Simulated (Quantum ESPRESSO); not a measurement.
Se in BeS: quadrupolar couplings

Host, cell and atoms relaxed with PBE and no dispersion term (field gradients by PBE PAW (JTH datasets; density from pw.x of a modified build of Quantum ESPRESSO, gradients reconstructed from it by a script), 20 Ha, k-mesh 5×5×5 through Γ):

```
site                   site symmetry  Vzz (10²¹ V/m²)  η_Q  ∣C_Q∣ (MHz)
---------------------  -------------  ---------------  ---  -----------
Be (atoms 1, 3, 5, 7)           -43m                0    –      0 (⁹Be)
S (atoms 2, 4, 6, 8)            -43m                0    –      0 (³³S)
```

Its cell: a = b = c = 4.8761 Å, α = β = γ = 90.00°.

Changed cell (atom 2 is the new one; 20 Ha, k-mesh 5×5×5 through Γ):

```xyz
8
Lattice="4.9519 0.0000 0.0000 0.0000 4.9519 0.0000 0.0000 0.0000 4.9519" Properties=species:S:1:pos:R:3 pbc="T T T"
Be    -0.0324    -0.0324    -0.0324
Se     1.2380     1.2380     1.2380
Be    -0.0324     2.5083     2.5083
S      1.2380     3.7139     3.7139
Be     2.5083    -0.0324     2.5083
S      3.7139     1.2380     3.7139
Be     2.5083     2.5083    -0.0324
S      3.7139     3.7139     1.2380
```
The cell was made here from a computed Materials Project entry: one of 4 S replaced by Se, cell and atoms relaxed (PBE without dispersion, pw.x of Quantum ESPRESSO, symmetry kept). The parent is BeS in F-43m; whether this form has been observed was not checked. The swapped cell is a model, not a known phase. Stability against distortions was not tested.

Quadrupole moments taken as inputs (sizes, barn, from the tables of PySCF and pymatgen): ⁹Be 0.0529, ³³S 0.0678.

Principal values are ordered |Vxx| ≤ |Vyy| ≤ |Vzz|, η = (Vxx − Vyy)/Vzz, and C_Q = eQVzz/h is given by its size. Cores are frozen. Against all-electron runs on small test molecules, this scheme's |Vzz| missed by −3 % on S.

Question: What do the sites of the changed cell show?

Answer: 
```json
[
 {"site": "Be (atoms 1, 3, 5, 7)", "distance to atom 2 (Å)": "2.20", "Vzz (10²¹ V/m²)": "under 0.2", "η_Q": "–", "∣C_Q∣ (MHz)": "under 0.25"},
 {"site": "Se (atom 2)", "distance to atom 2 (Å)": "–", "Vzz (10²¹ V/m²)": "0", "η_Q": "–", "∣C_Q∣ (MHz)": "–"},
 {"site": "S (atoms 4, 6, 8)", "distance to atom 2 (Å)": "3.50", "Vzz (10²¹ V/m²)": "1.21", "η_Q": "0.00", "∣C_Q∣ (MHz)": "1.99"}
]
```
The swap repeats in every cell, so this is an ordered compound and not a dilute impurity.
